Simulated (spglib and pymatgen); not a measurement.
CsYbCoS$_{3}$ structure problem

An unreduced description of a crystal follows.

```
CELL_PARAMETERS angstrom
      0.00000   -15.62132   -10.83576
      0.00000     0.00000    10.83576
     -1.99370    -7.81066     0.00000
ATOMIC_POSITIONS crystal
  Co 0.95545 0.05977 0.35711
  Co 0.87353 0.47785 0.35711
  Cs 0.67879 0.78311 0.35711
  Cs 0.15019 0.75451 0.35711
  S  0.37148 0.47580 0.35711
  S  0.02889 0.30439 0.35711
  S  0.02889 0.96203 0.35711
  S  0.80009 0.23323 0.35711
  S  0.45750 0.06182 0.35711
  S  0.80009 0.57559 0.35711
  Yb 0.41449 0.26881 0.35711
  Yb 0.41449 0.76881 0.35711
```

Task: What is the symmetry of this crystal? Give space group, standard cell and sites.

Result: Orthorhombic, point group mmm, Pearson symbol oS24; the primitive cell holds 12 atoms. Sites, in one of the equivalent choices of origin:

Space group Cmcm (No. 63); a = 3.987 Å, b = 15.621 Å, c = 10.836 Å, α = β = γ = 90.00°

```csv
atom,site,symmetry,x,y,z
Cs,4c,m2m,0.0000,0.7357,0.2500
Yb,4a,2/m..,0.0000,0.0000,0.0000
Co,4c,m2m,0.0000,0.4590,0.2500
S,8f,m..,0.0000,0.3856,0.0788
S,4c,m2m,0.0000,0.0430,0.2500
```

Structure: Materials Project mp-561685, relaxed with DFT. Worked out with spglib and pymatgen to 0.01 Å.
